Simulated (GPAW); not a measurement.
# rock-salt (TiN)₁₋ₓ(TiC)ₓ at x = 0.125: the Ti K absorption edge, part 3 of 3

What does the Ti K edge look like in rock-salt (TiN)₁₋ₓ(TiC)ₓ at x = 0.125?

GPAW 26.7.0; X-ray absorption from dipole matrix elements to empty bands, plane-wave PAW LDA.

So far. Step 5 (Spectrum with XCH, Ti atom 3): Main maxima below 29 eV (height): 4.4 eV (0.51), 9.0 eV (0.81) and 16.9 eV (2.56). A K edge sees empty p states. The first eV above the zero hold little dipole weight, as the lowest empty bands are of d character; the main edge, of 4p character, rises through 0.6 near 8 eV above the zero. Step 5 (Spectrum with XCH, Ti atom 3): The total-energy difference is 4970.48 eV.

## (7) Spectrum with XCH, N atom 2

The holes are 6.0 Å apart. The excited electron is kept in the cell, where it fills the lowest empty states and screens the hole. After the field has converged, empty bands are computed with the density fixed and the dipole matrix elements are summed.

The absorber has 6 Ti at 2.12 Å (octahedral).

File xas.py:

```python
import numpy as np
from ase import Atoms
from ase.parallel import parprint, paropen
from gpaw import GPAW, PW, FermiDirac, Mixer, MixerDif, setup_paths
from gpaw.test import gen
setup_paths.insert(0, '.')
gen('N', name='fch1s', xcname='LDA', corehole=(1, 0, 1), write_xml=True)
from gpaw.mpi import world
world.barrier()

atoms = Atoms('TiNTiNTiNTiCTiNTiNTiNTiN',
    cell=[[0, 4.251, 4.251],
     [4.251, 0, 4.251],
     [4.251, 4.251, 0]],
    scaled_positions=[[0.9996698, 0.0005889, 0.9998705],
     [0.7491892, 0.2505899, 0.250011],
     [0.9971383, 0.9990576, 0.5014515],
     [0.7494151, 0.25033, 0.7498767],
     [0.9976464, 0.5029496, 0.9984022],
     [0.7494582, 0.7505029, 0.2497866],
     [0.9978501, 0.5019298, 0.5021625],
     [0.7496404, 0.7504196, 0.7499634],
     [0.5007378, 0.9994252, 0.9976315],
     [0.24936, 0.2507312, 0.2499587],
     [0.5011957, 0.9978822, 0.501516],
     [0.2496096, 0.2504117, 0.7498061],
     [0.5015472, 0.5022928, 0.9981679],
     [0.2495604, 0.7504908, 0.2498505],
     [0.4998675, 0.5003457, 0.4999696],
     [0.249341, 0.7506644, 0.7498111]],
    pbc=True)
atoms.calc = calc = GPAW(legacy_gpaw=True, mode=PW(500, force_complex_dtype=True), xc='LDA', setups={1: 'fch1s'},
    kpts={'size': (5, 5, 5), 'gamma': True}, occupations=FermiDirac(0.1),
    charge=-1, mixer=Mixer(0.1, 5, 50), maxiter=150,
    convergence={'density': 0.0001, 'eigenstates': 1e-6}, txt='scf.txt')
energy = atoms.get_potential_energy() + calc.get_reference_energy()
ef = calc.get_fermi_level()
out = dict(energy=energy, fermi=ef, forces=atoms.get_forces().tolist())
parprint(f'all-electron energy {energy:.4f} eV, Fermi level {ef:.4f} eV')
ev = np.array([[calc.get_eigenvalues(k, s) for k in range(len(calc.get_ibz_k_points()))] for s in range(calc.get_number_of_spins())])
out['homo'], out['lumo'], out['counts'] = ev[ev < ef].max(), ev[ev > ef].min(), sorted(set((ev < ef).sum((0, 2)).tolist()))
out['filled'] = (ev[:, 0] < ef).sum(1).tolist()

from ase.units import Ha
from gpaw.xas import dipole_matrix_elements
nb = int(calc.get_number_of_electrons() / 2) + 121
top, nb = nb, nb + 8 + nb // 12
nscf = calc.fixed_density(kpts={'size': (6, 6, 6), 'gamma': True}, nbands=nb,
    convergence={'bands': top, 'eigenstates': 5e-3}, maxiter=60, txt='nscf.txt')
cell = atoms.cell.array
ops = [cell.T @ U.T @ np.linalg.inv(cell.T) for U in nscf.wfs.kd.symmetry.op_scc]
E = np.arange(-6, 30, 0.1)
fwhm = np.interp(E, [4, 25], [0.9, 3.5])
Y, X, zero, highest = 0, 0, 1e9, 1e9
for spin in range(nscf.get_number_of_spins()):
    wfs = nscf.wfs
    mine = wfs.bd.get_slice()  # this rank's bands
    A = dipole_matrix_elements(wfs.setups[1])
    eps = np.zeros((wfs.kd.nibzkpts, nb))
    d = np.zeros((3, A.shape[1], wfs.kd.nibzkpts, nb), complex)
    for kpt in wfs.kpt_u:
        if kpt.s == spin and 1 in kpt.P_ani:
            eps[kpt.k, mine] = kpt.eps_n * Ha
            d[:, :, kpt.k, mine] = (kpt.weight * wfs.nspins / 2) ** 0.5 * np.inner(A, kpt.P_ani[1])
    world.sum(eps)
    world.sum(d)
    T = np.einsum('amkn,bmkn->abkn', d, d.conj()).real
    T = sum(np.einsum('ai,ijkn,bj->abkn', R, T, R) for R in ops) / len(ops)
    empty = eps > ef
    zero, highest = min(zero, eps[empty].min()), min(highest, eps[:, top - 1].min())
    lines = [(eps, T, empty)] if spin == 0 else lines + [(eps, T, empty)]
for eps, T, empty in lines:
    f = np.einsum('aakn->akn', T).reshape(3, -1)
    x = eps.ravel() - zero
    w = np.interp(x, E, fwhm) / 2.35482
    g = np.exp(-0.5 * ((E[:, None] - x) / w) ** 2) / (w * (2 * np.pi) ** 0.5)
    Y = Y + (f * empty.ravel()) @ g.T
    X = X + (f * ~empty.ravel()) @ g.T
out.update(E=E.round(2).tolist(), xas=Y.tolist(), xes=X.tolist(), zero=zero, valid=highest - zero, nk=len(eps), nb=nb)
for i in range(0, len(E), 10):
    parprint(f'{E[i]:7.2f}', *(f'{v:10.3e}' for v in Y[:, i]))
import json
with paropen('out.json', 'w') as f:
    json.dump(out, f)
```

Run with:

```
> OMP_NUM_THREADS=1 mpirun -n 4 gpaw python xas.py
```

Numbers of over 12 decimals in the logs are rounded to 6 here.

Log:

```text
Input parameters:
  charge: -1
  convergence: {density: 0.0001,
                eigenstates: 1e-06}
  kpts: {gamma: True,
         size: (5, 5, 5)}
  maxiter: 150
  mixer: {backend: pulay,
          beta: 0.1,
          method: separate,
          nmaxold: 5,
          weight: 50}
  mode: {ecut: 500.0,
         force_complex_dtype: True,
         name: pw}
  occupations: {fixmagmom: False,
[...]
*p    :     0.074148
*d    :     0.000000
--------------------------------

Diagonalizing with gridspacing h=0.050

state   all-electron     PAW
-------------------------------
2s:      -1.332146    -1.333594
2p:      -0.925852    -0.929974
*d:                   -0.063788
*f:                   -0.013854
-------------------------------
all-electron energy -196464.1737 eV, Fermi level 11.9309 eV
[...]
28.00  1.270e-04  1.253e-04  1.269e-04
  29.00  1.550e-04  1.502e-04  1.522e-04
[key lines of the parts left out:]
Converged after 23 iterations.
Dipole moment: (0.742711, 1.487902, 1.168748) |e|*Ang
Free energy:   -174.507352
Fermi level: 11.93091
```

Run time: 7.6 min. Hardware: 4 MPI ranks of AMD EPYC 7B13 (Zen 3), shared host; peak memory 1.1 GiB; 30 min of CPU time.

The N K spectrum, N atom 2, excited-electron core hole (neutral cell) (energy from the lowest empty level; intensity scaled to a mean of 1 over the first 20 eV):

| E (eV) | isotropic | ε ∥ x | ε ∥ y |
| --- | --- | --- | --- |
| -2.0 | 0.00 | 0.00 | 0.00 |
| -1.4 | 0.00 | 0.00 | 0.00 |
| -0.8 | 0.02 | 0.02 | 0.01 |
| -0.2 | 0.34 | 0.35 | 0.33 |
| 0.4 | 1.19 | 1.13 | 1.21 |
| 1.0 | 1.72 | 1.64 | 1.75 |
| 1.6 | 2.36 | 2.57 | 2.24 |
| 2.2 | 1.93 | 1.90 | 1.94 |
| 2.8 | 0.92 | 0.92 | 0.93 |
| 3.4 | 1.00 | 1.04 | 0.98 |
| 4.0 | 1.52 | 1.63 | 1.47 |
| 4.6 | 1.73 | 1.74 | 1.73 |
| 5.2 | 1.23 | 1.01 | 1.34 |
| 5.8 | 0.45 | 0.24 | 0.56 |
| 6.4 | 0.21 | 0.16 | 0.23 |
| 7.0 | 0.35 | 0.38 | 0.33 |
| 7.6 | 0.63 | 0.76 | 0.57 |
| 8.2 | 0.88 | 1.11 | 0.76 |
| 8.8 | 1.01 | 1.22 | 0.91 |
| 9.4 | 1.13 | 1.19 | 1.10 |
| 10.0 | 1.26 | 1.23 | 1.28 |
| 10.6 | 1.39 | 1.40 | 1.39 |
| 11.2 | 1.57 | 1.63 | 1.54 |
| 11.8 | 1.73 | 1.76 | 1.72 |
| 12.4 | 1.68 | 1.61 | 1.71 |
| 13.0 | 1.37 | 1.24 | 1.44 |
| 13.6 | 0.96 | 0.84 | 1.02 |
| 14.2 | 0.60 | 0.54 | 0.63 |
| 14.8 | 0.39 | 0.36 | 0.40 |
| 15.4 | 0.34 | 0.32 | 0.35 |
| 16.0 | 0.41 | 0.38 | 0.43 |
| 16.6 | 0.52 | 0.48 | 0.54 |
| 17.2 | 0.59 | 0.55 | 0.62 |
| 17.8 | 0.59 | 0.56 | 0.61 |
| 18.4 | 0.54 | 0.53 | 0.55 |
| 19.0 | 0.48 | 0.50 | 0.47 |
| 19.6 | 0.43 | 0.46 | 0.41 |
| 20.2 | 0.39 | 0.43 | 0.37 |
| 20.8 | 0.36 | 0.38 | 0.35 |
| 21.4 | 0.33 | 0.34 | 0.33 |
| 22.0 | 0.32 | 0.32 | 0.31 |
| 22.6 | 0.31 | 0.31 | 0.31 |
| 23.2 | 0.32 | 0.32 | 0.32 |
| 23.8 | 0.34 | 0.35 | 0.34 |
| 24.4 | 0.38 | 0.39 | 0.38 |
| 25.0 | 0.44 | 0.46 | 0.44 |
| 25.6 | 0.53 | 0.54 | 0.52 |
| 26.2 | 0.63 | 0.64 | 0.62 |
| 26.8 | 0.75 | 0.76 | 0.75 |
| 27.4 | 0.88 | 0.88 | 0.88 |
| 28.0 | 1.01 | 1.02 | 1.01 |
| 28.6 | 1.14 | 1.16 | 1.13 |
| 29.2 | 1.26 | 1.28 | 1.24 |
| 29.8 | 1.34 | 1.37 | 1.32 |

Main maxima below 24 eV (height): 1.8 eV (2.44), 4.5 eV (1.74), 12.0 eV (1.75) and 17.5 eV (0.60). A K edge sees empty p states; the first features are N p mixed into the empty d states of the Ti neighbours, and the broad ones above probably into the cations' higher empty bands.

The total-energy difference is 401.71 eV. One term is added: -7.76 eV, since the hole is spin-paired here and a spin-polarised one costs that much less in the free atom (computed apart). The photon energy is then 393.95 eV. The functional leaves an error in such absolute values: in the free atom LDA prices this hole 3.5 eV below PBE (computed apart), and PBE is itself good to a few eV.

## (8) Results

```json
{"absorber and edge": "Ti K, atom 3 of the ground-state input (counted from 1)", "surroundings": "1 C at 2.11 Å, 4 N at 2.12 Å and 1 N at 2.14 Å (octahedral)", "highest intensity below 24 eV": "16.9 eV above the zero, height 2.56", "photon energy of the zero, with the added terms": "4947.8 eV (raw 4970.5 eV; LDA puts this hole about 13 eV below PBE, itself good to a few eV)"}
```

The Ti K edge of atom 3, with 1 C at 2.11 Å, 4 N at 2.12 Å and 1 N at 2.14 Å (octahedral), has its highest intensity of the first 24 eV at 16.9 eV above the zero, near 4965 eV in photon energy (LDA puts this hole about 13 eV below PBE, itself good to a few eV), 2.6 times the mean level of the first 20 eV (Gaussian full width 0.94 eV up to 4 eV, rising linearly to 3.5 eV at 25 eV). At the Ti K edge of atom 3 polarisation matters most near 16.5 eV, where the curves differ by 0.3 on this scale. The strongest dipole feature below the main edge lies at 4.4 eV (height 0.51); the site lacks an inversion centre, which allows local p–d mixing besides the mixing with the neighbours' empty states; the run doesn't separate the two. Quadrupole 1s→3d transitions, which feed the pre-edge, are not in the dipole spectrum. The holes are only 6.0 Å apart, so the shape is probably not converged with cell size; no larger cell was run here.

[Banner, clock and machine lines of the logs are left out without a mark of their own.]

[Logs are printed without paths, hosts, clocks, repeated set-up lines and the standing remarks that a program may print on its own settings, such as how far it seeks lower states.]

[Hosts, paths, dates, database ids (printed as entryN), source tags and the programs' standing remarks are cut or masked in the printed files.]

[Lists of maxima count a maximum above −3 eV only where it reaches 4 % of the highest in the window and stands out from its surroundings by 2 % of it (1.5 % where it reaches 55 %); shoulders and weaker maxima are passed over, and of the rest the first, up to two pre-edge ones and the few strongest are named.]
